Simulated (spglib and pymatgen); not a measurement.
## ZnWO$_{4}$ structure problem

Space group P2/c (No. 13); a = 4.6767 Å, b = 5.7297 Å, c = 4.9365 Å, α = 90.00°, β = 90.59°, γ = 90.00°

```tsv
atom	site	symmetry	x	y	z
Zn	2f	2	0.5000	0.3236	0.2500
W	2e	2	0.0000	0.1811	0.7500
O	4g	1	0.2173	0.1064	0.4351
O	4g	1	0.2569	0.6239	0.4027
```

Q: Treat the ions as point charges Zn +2, W +6, O -2: what are the Madelung potentials and the lattice sum per formula unit?

A: Ewald energy -311.87 eV per ZnWO4 (-30091 kJ/mol). Potentials: Zn (2f) -28.70 V, W (2e) -59.37 V, O (4g at 0.217, 0.106, 0.435) 28.26 V, O (4g at 0.257, 0.624, 0.403) 24.28 V (zero of potential: the cell average). This is the point-charge term alone, without repulsion, polarisation or covalency.

Structure: Materials Project mp-18918, relaxed with DFT. (spglib and pymatgen; tolerance 0.01 Å.)
